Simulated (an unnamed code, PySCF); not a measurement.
C4H5ClSi, SMILES C=CC#C[SiH2]Cl.

Geometry optimised at r2SCAN-D4/def2-SVP. A frequency run showed that this geometry is not a minimum. The structure was generated by enumeration, and PubChem lists no compound with its InChIKey, so it may never have been made.

Vertical ionisation energy (IE) and electron affinity (EA) in eV. Rows of orbital energies are one-electron estimates. Where ΔSCF, EOM or ADC give a negative EA the extra electron is unbound and the value depends on the basis.

```tsv
level	IE	EA
−ε(HOMO), −ε(LUMO), ωB97X/def2-TZVP (PySCF)	9.60	-0.45
−ε(HOMO), −ε(LUMO), PBE/def2-TZVP (PySCF)	[?]	[?]
ΔSCF, CAM-B3LYP/def2-SVPD (unnamed code), final states of multiplicity 2 and 2	9.39	-0.10
ΔSCF, PBE/def2-SVPD (unnamed code), final states of multiplicity 2 and 2	9.09	-0.01
```

Problem. Complete the blanks. (The exact figures need the calculation; the answer reports its results.)

Solution. 
- −ε(HOMO), −ε(LUMO), PBE/def2-TZVP (PySCF), IE: 6.37
- −ε(HOMO), −ε(LUMO), PBE/def2-TZVP (PySCF), EA: 2.53

Problem. What vertical singlet–triplet gap does ΔSCF give with CAM-B3LYP/def2-SVPD (unnamed code) and with PBE/def2-SVPD (unnamed code)? (Estimate from the structure and the level; the computed values follow.)

Solution. 3.29 and 3.20 eV (triplet above singlet where positive).
